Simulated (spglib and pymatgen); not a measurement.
SmCoP structure problem

```
CELL_PARAMETERS angstrom
      3.89088     0.00000     0.00000
      0.00000     3.89088     0.00000
      0.00000     0.00000     7.51665
ATOMIC_POSITIONS crystal
  Sm 0.00000 0.50000 0.29874
  Sm 0.50000 0.00000 0.70126
  Co 0.00000 0.00000 0.00000
  Co 0.50000 0.50000 0.00000
  P  0.00000 0.50000 0.83673
  P  0.50000 0.00000 0.16327
```

Question: Compute the reciprocal basis b1, b2, b3 (a_i·b_j = 2π δ_ij).

Answer: rows in 1/Å:
```
1.6148  0.0000  0.0000
0.0000  1.6148  0.0000
0.0000  0.0000  0.8359
```

Zone volume 2.180 Å⁻³.

Question: Reduce the Γ-centred 11×11×6 Monkhorst–Pack mesh by symmetry and time reversal: how many points are left?

Answer: 84 of 726.

Structure: Materials Project mp-1019099, relaxed with DFT. (spglib and pymatgen; tolerance 0.01 Å.)
